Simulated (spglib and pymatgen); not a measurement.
NbAl6Mo in P4/mmm

Space group P4/mmm (No. 123); a = 3.836 Å, b = 3.836 Å, c = 8.496 Å, α = 90.00°, β = 90.00°, γ = 90.00°

| atom | site | symmetry | x | y | z |
|---|---|---|---|---|---|
| Al | 1c | 4/mmm | 0.5000 | 0.5000 | 0.0000 |
| Al | 1b | 4/mmm | 0.0000 | 0.0000 | 0.5000 |
| Al | 4i | 2mm. | 0.0000 | 0.5000 | 0.2458 |
| Nb | 1d | 4/mmm | 0.5000 | 0.5000 | 0.5000 |
| Mo | 1a | 4/mmm | 0.0000 | 0.0000 | 0.0000 |

Question: Decompose the zone-centre vibrations into irreducible representations and say which are IR or Raman active.

Answer: Point group 4/mmm, 8 atoms in the primitive cell, 24 modes. Γ = A1g + B1g + 2Eg + 5A2u + B2u + 6Eu. Acoustic: A2u + Eu. IR active: 4A2u + 5Eu. Raman active: A1g + B1g + 2Eg. Silent: B2u. (Labels as in phonopy's character tables, standard setting.)

Structure: Materials Project mp-1220329, relaxed with DFT. Worked out with spglib and pymatgen to 0.01 Å.
